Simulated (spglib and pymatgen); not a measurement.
## Na3AlF6 structure problem

Space group R-3, hexagonal axes (No. 148); a = b = 5.523 Å, c = 13.256 Å, α = β = 90.00°, γ = 120.00°

```json
[
 {"atom": "Na", "site": "3a", "symmetry": "-3.", "x": "0.0000", "y": "0.0000", "z": "0.0000"},
 {"atom": "Na", "site": "6c", "symmetry": "3.", "x": "0.0000", "y": "0.0000", "z": "0.2684"},
 {"atom": "Al", "site": "3b", "symmetry": "-3.", "x": "0.0000", "y": "0.0000", "z": "0.5000"},
 {"atom": "F", "site": "18f", "symmetry": "1", "x": "0.0916", "y": "0.3805", "z": "0.0874"}
]
```

Task: Which lines does a powder of this crystal give with Cu Kα radiation (λ = 1.54184 Å)?

Result: Simulated powder pattern, Cu Kα, λ = 1.54184 Å (kinematic, ideal powder, no thermal factors, no anomalous dispersion; the 30 strongest lines at most, above 1 %, up to 2θ = 90°):

```tsv
2θ (°)	I/Imax (%)	hkl
19.73	47	(1 0 -1 1)
22.93	34	(0 1 -1 2)
32.42	38	(1 1 -2 0)
32.88	63	(1 0 -1 4)
38.44	100	(2 -1 -1 3)+(1 1 -2 3)
40.08	20	(2 0 -2 2)
40.84	22	(0006)
46.85	95	(0 2 -2 4)
50.99	17	(3 -1 -2 1)+(2 1 -3 1)
51.46	4.2	(2 0 -2 5)
51.93	9.5	(1 0 -1 7)
52.47	7.9	(1 2 -3 2)+(3 -2 -1 2)
53.09	18	(1 1 -2 6)+(2 -1 -1 6)
57.84	43	(3 0 -3 0)
58.13	43	(2 1 -3 4)+(3 -1 -2 4)
58.99	6.2	(0 1 -1 8)
62.15	19	(1 2 -3 5)+(3 -2 -1 5)
67.89	9.7	(2 2 -4 0)
68.95	21	(2 0 -2 8)
71.48	8.3	(4 -3 -1 1)+(1 3 -4 1)
72.25	2.7	(2 1 -3 7)+(3 -1 -2 7)
72.70	3.4	(3 1 -4 2)+(4 -1 -3 2)
72.77	14	(2 -1 -1 9)+(1 1 -2 9)
74.24	2.3	(1 0 -1 10)
77.51	7.2	(1 3 -4 4)+(4 -3 -1 4)
78.27	12	(3 -2 -1 8)+(1 2 -3 8)
80.69	3.5	(4 0 -4 1)
81.06	3.7	(4 -1 -3 5)+(3 1 -4 5)
86.54	3.0	(4 0 -4 4)
88.51	4.3	(0 0 0 12)
```

Structure: Materials Project mp-676512, relaxed with DFT. (spglib and pymatgen; tolerance 0.01 Å.)
